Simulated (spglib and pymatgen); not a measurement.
```cif
data_Al6Hf10N2
_chemical_formula_sum 'Hf10 Al6 N2'
_space_group_name_H-M_alt 'P63/mcm'
_space_group_IT_number 193
_space_group_name_Hall '-P 6c 2'
_cell_length_a 8.08969
_cell_length_b 8.08969
_cell_length_c 5.66636
_cell_angle_alpha 90.000
_cell_angle_beta 90.000
_cell_angle_gamma 120.000
loop_
_atom_site_label
_atom_site_type_symbol
_atom_site_symmetry_multiplicity
_atom_site_Wyckoff_symbol
_atom_site_fract_x
_atom_site_fract_y
_atom_site_fract_z
_atom_site_occupancy
Hf1 Hf 4 d 0.33333 0.66667 0.00000 1
Hf2 Hf 6 g 0.22414 0.22414 0.75000 1
Al1 Al 6 g 0.40337 0.40337 0.25000 1
N1 N 2 b 0.00000 0.00000 0.00000 1
```

Task: Which lines does a powder of this crystal give with Cu Kα radiation (λ = 1.54184 Å)?

Result: Simulated powder pattern, Cu Kα, λ = 1.54184 Å (kinematic, ideal powder, no thermal factors, no anomalous dispersion; the 30 strongest lines at most, above 1 %, up to 2θ = 90°):

```json
[
 {"2θ (°)": "12.64", "d (Å)": "7.006", "I/Imax (%)": "5.4", "hkl": "(1 0 -1 0)"},
 {"2θ (°)": "21.97", "d (Å)": "4.045", "I/Imax (%)": "26", "hkl": "(1 1 -2 0)"},
 {"2θ (°)": "25.43", "d (Å)": "3.503", "I/Imax (%)": "28", "hkl": "(2 0 -2 0)"},
 {"2θ (°)": "27.09", "d (Å)": "3.292", "I/Imax (%)": "35", "hkl": "(1 1 -2 1)"},
 {"2θ (°)": "31.58", "d (Å)": "2.833", "I/Imax (%)": "4.3", "hkl": "(0002)"},
 {"2θ (°)": "33.85", "d (Å)": "2.648", "I/Imax (%)": "56", "hkl": "(2 1 -3 0)"},
 {"2θ (°)": "34.14", "d (Å)": "2.627", "I/Imax (%)": "52", "hkl": "(1 0 -1 2)"},
 {"2θ (°)": "37.49", "d (Å)": "2.399", "I/Imax (%)": "100", "hkl": "(2 1 -3 1)"},
 {"2θ (°)": "38.55", "d (Å)": "2.335", "I/Imax (%)": "23", "hkl": "(3 0 -3 0)"},
 {"2θ (°)": "38.81", "d (Å)": "2.321", "I/Imax (%)": "67", "hkl": "(1 1 -2 2)"},
 {"2θ (°)": "47.75", "d (Å)": "1.905", "I/Imax (%)": "9.1", "hkl": "(2 2 -4 1)"},
 {"2θ (°)": "50.66", "d (Å)": "1.802", "I/Imax (%)": "12", "hkl": "(3 0 -3 2)"},
 {"2θ (°)": "52.23", "d (Å)": "1.751", "I/Imax (%)": "4.3", "hkl": "(4 0 -4 0)"},
 {"2θ (°)": "53.55", "d (Å)": "1.711", "I/Imax (%)": "5.9", "hkl": "(1 1 -2 3)"},
 {"2θ (°)": "55.85", "d (Å)": "1.646", "I/Imax (%)": "29", "hkl": "(2 2 -4 2)"},
 {"2θ (°)": "57.32", "d (Å)": "1.607", "I/Imax (%)": "5.2", "hkl": "(3 2 -5 0)"},
 {"2θ (°)": "57.51", "d (Å)": "1.602", "I/Imax (%)": "8.0", "hkl": "(3 1 -4 2)"},
 {"2θ (°)": "59.81", "d (Å)": "1.546", "I/Imax (%)": "7.2", "hkl": "(3 2 -5 1)"},
 {"2θ (°)": "60.18", "d (Å)": "1.538", "I/Imax (%)": "26", "hkl": "(2 1 -3 3)"},
 {"2θ (°)": "60.56", "d (Å)": "1.529", "I/Imax (%)": "30", "hkl": "(4 1 -5 0)"},
 {"2θ (°)": "62.33", "d (Å)": "1.490", "I/Imax (%)": "25", "hkl": "(4 0 -4 2)"},
 {"2θ (°)": "65.94", "d (Å)": "1.417", "I/Imax (%)": "8.7", "hkl": "(0004)"},
 {"2θ (°)": "71.22", "d (Å)": "1.324", "I/Imax (%)": "4.7", "hkl": "(4 2 -6 0)"},
 {"2θ (°)": "71.89", "d (Å)": "1.313", "I/Imax (%)": "3.5", "hkl": "(2 0 -2 4)"},
 {"2θ (°)": "71.99", "d (Å)": "1.312", "I/Imax (%)": "11", "hkl": "(3 3 -6 1)"},
 {"2θ (°)": "75.73", "d (Å)": "1.256", "I/Imax (%)": "17", "hkl": "(5 0 -5 2)"},
 {"2θ (°)": "76.22", "d (Å)": "1.249", "I/Imax (%)": "12", "hkl": "(2 1 -3 4)"},
 {"2θ (°)": "78.58", "d (Å)": "1.217", "I/Imax (%)": "14", "hkl": "(3 3 -6 2)"},
 {"2θ (°)": "79.06", "d (Å)": "1.211", "I/Imax (%)": "5.7", "hkl": "(3 0 -3 4)"},
 {"2θ (°)": "89.26", "d (Å)": "1.097", "I/Imax (%)": "6.4", "hkl": "(3 3 -6 3)"}
]
```

The structure is the DFT-relaxed one (GGA, GGA+U or r2SCAN) of Materials Project entry mp-977347. Analysis: spglib and pymatgen, 0.01 Å.
